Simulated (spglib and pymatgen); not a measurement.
Space group Cmcm (No. 63); a = 4.4351 Å, b = 9.8686 Å, c = 6.8838 Å, α = β = γ = 90.00°

| atom | site | symmetry | x | y | z |
|---|---|---|---|---|---|
| Yb | 4c | m2m | 0.0000 | 0.5836 | 0.2500 |
| Ga | 8f | m.. | 0.0000 | 0.1326 | 0.5562 |
| Pd | 4c | m2m | 0.0000 | 0.2964 | 0.2500 |

### Question
List all atoms of the conventional cell.

### Answer
16 atoms, in fractional coordinates:

| atom | x | y | z |
|---|---|---|---|
| Yb | 0.0000 | 0.4164 | 0.7500 |
| Yb | 0.0000 | 0.5836 | 0.2500 |
| Yb | 0.5000 | 0.0836 | 0.2500 |
| Yb | 0.5000 | 0.9164 | 0.7500 |
| Ga | 0.0000 | 0.1326 | 0.5562 |
| Ga | 0.0000 | 0.1326 | 0.9438 |
| Ga | 0.0000 | 0.8674 | 0.0562 |
| Ga | 0.0000 | 0.8674 | 0.4438 |
| Ga | 0.5000 | 0.3674 | 0.0562 |
| Ga | 0.5000 | 0.3674 | 0.4438 |
| Ga | 0.5000 | 0.6326 | 0.5562 |
| Ga | 0.5000 | 0.6326 | 0.9438 |
| Pd | 0.0000 | 0.2964 | 0.2500 |
| Pd | 0.0000 | 0.7036 | 0.7500 |
| Pd | 0.5000 | 0.2036 | 0.7500 |
| Pd | 0.5000 | 0.7964 | 0.2500 |

The structure is the DFT-relaxed one (GGA, GGA+U or r2SCAN) of Materials Project entry mp-972051. (spglib and pymatgen; tolerance 0.01 Å.)
